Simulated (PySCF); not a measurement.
Gas-phase reaction: 5 C₄H₆ (butadiene) ⇌ 6 C₃H₄ (allene) + 2 CH₃

Method: PySCF energies (xtb for GFN2) plus ideal-gas RRHO corrections (1 bar). Table values come from the NASA 1993 polynomials. † marks an energy on the PBE0/def2-TZVP geometry and frequencies; other levels use their own. 6-31G* has spherical d functions here. Open shells (unrestricted): CH₃ (multiplicity 2); the rest are closed-shell singlets. GFN2 has no spin-polarisation term. B3LYP is the form with VWN-RPA correlation.

| level | ΔH°(298 K), kJ |
|---|---|
| table | 889.3 |
| B3LYP/6-31G* | ? |
| BLYP/def2-TZVP† | 724.2 |
| GFN2-xTB | ? |
| PBE/def2-TZVP† | 804.3 |
| LDA/def2-TZVP† | ? |
| ωB97M-V/def2-TZVP† | 832.4 |

Task: What belongs in the gaps?

Result: 
- B3LYP/6-31G*, ΔH°(298 K), kJ: 820.2
- GFN2-xTB, ΔH°(298 K), kJ: 949.9
- LDA/def2-TZVP†, ΔH°(298 K), kJ: 956.2
